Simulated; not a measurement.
Input for the program: R-B3LYP/def2-TZVPPD on CH2O (SMILES C=O). Files ending in .json are basis or fitting sets from the Basis Set Exchange.

Input for the program:
```yaml
crystal:
  periodic: [false, false, false]
  atoms:
    - {symbol: C, position_ang: [0.00005717, 0.24875205, -0.40850760]}
    - {symbol: O, position_ang: [0.36276737, 1.05362827, 0.40490055]}
    - {symbol: H, position_ang: [-0.20543966, -0.80291431, -0.13468007]}
    - {symbol: H, position_ang: [-0.14662898, 0.51995228, -1.47122745]}
basis:
  gaussian:
    orbitals: def2-TZVPPD.json
hamiltonian:
  xc: {name: B3LYP}
scf: {lower_state_search: off}
```

Output:

```
WARN dft: RAYON_NUM_THREADS=1 ignored (pool sized by the plan → 1); use --threads N
Functional definition: B3LYP
these checks for a lower state are left out or cut short: stability, starts, cluster_reference, orbital_swaps, neighbouring_geometries, increment
integrals: 0.02 GiB planned
476 factors; their error is unknown
mean field: 0.25 GiB planned
mean field evaluation 1: about -3113.8309 eV, gradient 4.4e1 eV
mean field evaluation 2: about -3105.1826 eV, gradient 8.1e1 eV
mean field evaluation 4: about -3117.2105 eV, gradient 2.9e0 eV
mean field evaluation 8: about -3117.2258 eV, gradient 6.3e-2 eV
mean field -3117.22576848 eV, -114.5559340601 hartree, gradient 5.1e-6 eV, S^2 0.000000; 0 other end points of the search recorded, 0 dependent functions left out
reference -3117.22597937 eV, -114.5559418103 hartree; 8, 8 occupied and 103, 103 virtual orbitals, 476 factors
Total energy: -3117.22597937 eV, -114.5559418103 hartree
Checks for a lower state left out: stability, starts, cluster_reference, orbital_swaps, neighbouring_geometries, increment
```

The run converged.

Cost: roughly 0.8 core-seconds.
